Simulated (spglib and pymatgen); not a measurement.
An unreduced description of a crystal follows.

```
CELL_PARAMETERS angstrom
     14.18224   -10.36773     3.25258
     -8.19841     2.36045    -5.79794
     23.70214    -8.74526    -0.37241
ATOMIC_POSITIONS crystal
  Ag 0.13577 0.82244 0.88323
  Ag 0.43105 0.82244 0.23559
  Ag 0.72633 0.11772 0.58795
  Ag 0.72633 0.82244 0.94031
  Ag 0.43105 0.11772 0.23559
  Ag 0.43105 0.82244 0.58795
  Ag 0.13577 0.52716 0.23559
  Ag 0.43105 0.52716 0.58795
  Ca 0.43105 0.82244 0.91177
  Ca 0.43105 0.15170 0.91177
  Ca 0.43105 0.49216 0.24663
  Ca 0.76031 0.82244 0.58251
  Ca 0.76031 0.15170 0.91177
  Ca 0.76031 0.49318 0.58251
  Ca 0.10077 0.82244 0.57691
  Ca 0.76133 0.15272 0.24663
  Ca 0.76031 0.48096 0.91177
  Ca 0.10179 0.15170 0.24103
  Ca 0.43105 0.15272 0.57691
  Ca 0.76133 0.82244 0.24663
  Ca 0.10179 0.82244 0.24103
  Ca 0.08957 0.15170 0.58251
  Ca 0.10179 0.49318 0.91177
  Ca 0.77253 0.49318 0.24103
  Ca 0.10179 0.16392 0.91177
  Ca 0.10077 0.49216 0.57691
  Ca 0.43105 0.49318 0.91177
  N  0.43105 0.47426 0.73768
  N  0.77923 0.82244 0.73768
  N  0.08287 0.82244 0.08586
  N  0.08287 0.47426 0.08586
  N  0.43105 0.17062 0.08586
  N  0.43105 0.82244 0.41177
  N  0.77923 0.17062 0.73768
```

### Question
Determine the space group and list the independent atoms.

### Answer
Cubic, point group m-3m, Pearson symbol cF136; the primitive cell holds 34 atoms. Sites, in one of the equivalent choices of origin:

Space group Fm-3m (No. 225); a = 14.588 Å, b = 14.588 Å, c = 14.588 Å, α = 90.00°, β = 90.00°, γ = 90.00°

```tsv
atom	site	symmetry	x	y	z
Ca	48i	m.m2	0.1646	0.1646	0.5000
Ca	4b	m-3m	0.5000	0.5000	0.5000
Ca	24e	4m.m	0.0000	0.0000	0.1651
Ag	32f	.3m	0.1762	0.1762	0.1762
N	4a	m-3m	0.0000	0.0000	0.0000
N	24e	4m.m	0.0000	0.0000	0.3259
```

Coordinates from mp-5669 of the Materials Project (computed, not measured). By spglib and pymatgen, symprec 0.01 Å.
